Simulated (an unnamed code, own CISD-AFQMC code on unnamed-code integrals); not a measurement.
CHCl, SMILES `[CH]Cl` (triplet; the order of the spin states depends on the level) (charge 0, multiplicity 3). This triplet lies 0.24 eV above the relaxed singlet at the level composite: frozen-core CCSD(T) with HF/cc-pV5Z and the correlation energy extrapolated as X^-3 from cc-pVQZ and cc-pV5Z, plus phaseless AFQMC minus CCSD(T) in cc-pVTZ // PBE0-D3(BJ)/def2-TZVP (unnamed code); other levels give the other order.

Cartesian coordinates (Å):
SMILES: [CH]Cl
```xyz
3

C     -0.2399     0.3656     0.0000
Cl     1.3449    -0.0793     0.0000
H     -1.1051    -0.2863     0.0000
```
Charge 0, spin multiplicity 3.

Frozen-core energies in cc-pVDZ from the unnamed code at a geometry from PBE0-D3(BJ)/def2-TZVP; the HF reference has <S^2> = 2.02 and the T1 diagnostic is 0.020.

```json
[
 {"level": "HF", "energy (Ha)": "-497.85037"},
 {"level": "MP2", "energy (Ha)": "-498.07349"},
 {"level": "CCSD", "energy (Ha)": "-498.10062"},
 {"level": "CCSD(T)", "energy (Ha)": "-498.10666"}
]
```

### Question
Estimate the energies of CCSDT, phaseless AFQMC, CISD trial (own CISD-AFQMC code on the unnamed code integrals; ±0.29 mHa) and CCSDT(Q), and give each level's difference from CCSDT(Q).

### Answer

```
level                                                                             energy (Ha)  difference from CCSDT(Q) (mHa)
--------------------------------------------------------------------------------  -----------  ------------------------------
MP2                                                                                -498.07349                           34.37
CCSD                                                                               -498.10062                            7.24
CCSD(T)                                                                            -498.10666                            1.20
CCSDT                                                                              -498.10741                            0.45
phaseless AFQMC, CISD trial (own CISD-AFQMC code on the unnamed code integrals; ±0.29 mHa)   -498.10764                            0.22
CCSDT(Q)                                                                           -498.10786                            0.00
```
